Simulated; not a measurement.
The structure below was handed to an optimiser as a first guess. Y(CH3)3, start shape: pyramidal, angles summing to 284°.

```xyz
13

Y      0.0000     0.0000     1.4435
C      2.2712     0.0000     0.0243
H      3.1243     0.0000     0.7029
H      2.3076    -0.8898    -0.6042
H      2.3076     0.8898    -0.6042
C     -1.1356     1.9669     0.0243
H     -0.4876     2.2342    -0.8104
H     -2.0993     1.6303    -0.3578
H     -1.2827     2.8381     0.6627
C     -1.1356    -1.9669     0.0243
H     -0.4876    -2.2342    -0.8104
H     -1.2827    -2.8381     0.6627
H     -2.0993    -1.6303    -0.3578
```
Charge 0, spin multiplicity 1.

**Question.** What does the optimisation end at, by PBE0-D3(BJ)/def2-TZVP with def2 ECPs, restricted?

**Answer.** After 23 energy evaluations the energy has fallen by 35.8 kcal/mol and the intended bonds are there, in a shape that is pyramidal, angles summing to 334°. The end point (C3v): minimum.

Final distances Y1–C2 2.340 Å, Y1–C6 2.340 Å, Y1–C10 2.340 Å; angles at Y1 111, 111, 111°.

Bonds are judged by distance (1.2 times the sum of covalent radii, 1.32 for bridging hydrogen, 1.5 where pieces are held stiffly; atoms across a flat four-ring of two O, N, S or halogen bridges, and doubly bridged s-block atoms, are not joined).
